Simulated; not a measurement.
A self-consistent single point of a (111) slab of Tc (parent structure as set up here; 7 atoms in the cell) with the unnamed code.

Method: PBE (plane waves, PAW; the unnamed code).

```
CELL_PARAMETERS angstrom
      3.56374     0.00000     0.00000
      1.78187     3.08629     0.00000
      0.00000     0.00000    24.72930
ATOMIC_POSITIONS crystal
  Tc 0.83333 0.83333 0.32350
  Tc 0.50000 0.50000 0.38233
  Tc 0.16667 0.16667 0.44116
  Tc 0.83333 0.83333 0.50000
  Tc 0.50000 0.50000 0.55883
  Tc 0.16667 0.16667 0.61766
  Tc 0.83333 0.83333 0.67650
```

Reference input (self-consistent single point, DFT, PBE, plane waves, default PAW files): basis.ecutwfc = 36.7 Ry; kpoints.mp_grid.grid = 9 9 1; hamiltonian.xc = pbe; hamiltonian.pseudopotentials = {kind: paw} (the program's default PAW files); scf.occupations.method = methfessel_paxton; scf.occupations.width = 0.0073 Ry. This run's input differs from it in these lines:

Input for the unnamed code:
```diff
@@ -16,3 +16,3 @@
 kpoints:
-  mp_grid: { grid: [9, 9, 1] }
+  mp_grid: { grid: [10, 10, 1] }
 hamiltonian:
@@ -21,3 +21,3 @@
 scf:
-  occupations: { method: methfessel_paxton, width: 0.0073 Ry }
+  occupations: { method: methfessel_paxton, width: 0.0022 Ry }
 output:
```

Output (repeated stretches shortened):

```
SCF iter   1: F=—  HF=-37781.043680 eV  |F-HF|=—  |Δ(HF+E_count)|=         —  Δρ=6.80e-2  dr2=1.31e2  ethr=3.10e-3  ⟨swp⟩=8.4  Hψ=3715  notcnv=0
all-band conjugate gradients solve this SCF's bands
preconditioner: auto → LDOS
SCF iter   2: F=—  HF=-37777.956094 eV  |F-HF|=—  |Δ(HF+E_count)|=    3.09e0  S|Δr|=    0.00e0  Δρ=6.61e-2  dr2=3.84e1  ethr=3.10e-3  ⟨swp⟩=3.9  Hψ=1893  notcnv=0  defer=65
   [... lines left out ...]
SCF iter   9: F=—  HF=-37776.107351 eV  |F-HF|=—  |Δ(HF+E_count)|=   6.51e-4  S|Δr|=    0.00e0  Δρ=1.39e-5  dr2=1.71e-6  ethr=3.69e-8  ⟨swp⟩=2.1  Hψ=993  notcnv=0  defer=50
SCF iter  10: F=—  HF=-37776.107351 eV  |F-HF|=—  |Δ(HF+E_count)|=   3.00e-7  S|Δr|=    0.00e0  Δρ=4.60e-6  dr2=1.08e-7  ethr=1.63e-9  ⟨swp⟩=2.6  Hψ=1202  notcnv=0  defer=50
SCF iter  11: F=-37776.107351 eV  HF=-37776.107351 eV  |F-HF|=8.35e-9  |Δ(HF+E_count)|=   3.58e-8  S|Δr|=    0.00e0  Δρ=1.65e-6  dr2=2.12e-8  ethr=9.52e-11  ⟨swp⟩=14.0  Hψ=4113  notcnv=0
SCF 1 converged in 11 iterations: F = -37776.107351 eV  dr2 = 2.12e-8
Stability not checked (fill_not_monotonic)
Free energy (F): -37776.107351 eV
Internal energy: -37776.107348 eV  (E = F + TS)
E sigma→0 (E₀):  -37776.107350 eV
Entropy (-TS):   -0.000003 eV (-0.000 meV/atom)
Fermi energy:    5.815189 eV
--- Forces (eV/Å), atoms counted from 1 ---
  atom   1  Tc    -0.00000000    -0.00000000     1.81714198
  atom   2  Tc     0.00000000     0.00000000    -2.59195422
  atom   3  Tc     0.00000000     0.00000000     0.52231427
  atom   4  Tc     0.00000000     0.00000000     0.00000000
   [... lines left out ...]
  atom   7  Tc     0.00000000     0.00000000    -1.81714198
--- Stress (GPa, compression-positive) ---
       -3.965409      -0.000000       0.000000
       -0.000000      -3.965409       0.000000
        0.000000       0.000000      -1.354117
  P = ⅓ Tr σ = -3.0950 GPa (-30.950 kbar)
  The stress holds the Pulay correction. Without it, at fixed plane waves, as pw.x and ABINIT print it: P = -3.0974 GPa
```

The run converged in 11 iterations. Against the reference run the free energy is nearly the same (within 1 meV/atom) and the largest force goes from 2.635 to 2.592 eV/Å.

The starting cell was generated: these elements placed on a structure prototype, without a prior relaxation; it need not be a known phase or ordering of this composition. The slab is cut from that crystal, and its faces are unrelaxed. Spin polarisation is off. Forces in this geometry exceed 1 eV/Å. The cutoff lies below the one recommended for these files.
